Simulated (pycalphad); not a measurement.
Source of the numbers: pycalphad with the COST 507 light-alloy database (1999); pressure 1 atm. The data set is of 1999 and partly superseded. The system is extrapolated from its subsystems; higher-order compounds may be missing. Amounts are mole fractions of atoms.

Give the equilibrium state of Al-0.79Cu-8.86Li-9.71Mg (at.%) at 760 K.

fcc, fraction 0.789, with 0.27 Cu, 8.3 Li, 6.7 Mg at.%; liquid, fraction 0.211, with 2.7 Cu, 10.8 Li, 21.1 Mg at.%.

Give the equilibrium state of Al-0.79Cu-8.86Li-9.71Mg (at.%) at 700 K.


```
T = 700.00 K, P = 101325 Pa, N = 1 mol of atoms
G = -30037 J/mol, H = 9031 J/mol, S = 55.81 J/(mol K)  (SER reference)
chemical potentials (J/mol): Al -26113, Cu -83190, Li -55137, Mg -35393
phase             fraction      x(Al)      x(Cu)      x(Li)      x(Mg)
FCC_A1              0.9425     0.8208     0.0017     0.0745     0.1030
ALCULI_T2           0.0575     0.5700     0.1100     0.3200       none
```

Database names, with the compositions (at.%) that they take in these runs: ALCULI_T2: Al 57 Li 32 Cu 11. FCC_A1 is fcc. An entry "none" or "no" means that the model of the phase leaves that element out.
